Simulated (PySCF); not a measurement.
Si(Br)(OH)3 (BrH₃O₃Si), SMILES [Si](O)(Br)(O)O. The structure is a stationary point at PBE-D3(BJ)/def2-SVP. Other conformers were not sampled.

All values below come from PBE-D3(BJ)/def2-SVP (PySCF).

Harmonic wavenumbers (cm⁻¹): 95, 98, 236, 236, 249, 291, 315, 315, 447, 790, 791, 791, 813, 974, 974, 3769, 3769, 3770. Rotational constants (GHz): 3.828, 1.486, 1.486; symmetry number 1.

Work out the zero-point energy and the ideal-gas rigid-rotor harmonic-oscillator thermochemistry at 298.15 K and 1 atm.

ZPE = ½ Σ hcν = ½ × 18722 cm⁻¹ = 26.76 kcal/mol. H − E(el) = 32.20 kcal/mol. Entropy in cal/(mol K): translation 41.10, rotation 28.03, vibration 18.45, total 87.58. G − E(el) = 6.09 kcal/mol. Cp = 26.98 cal/(mol K). Modes under 150 cm⁻¹ make the vibrational entropy uncertain.
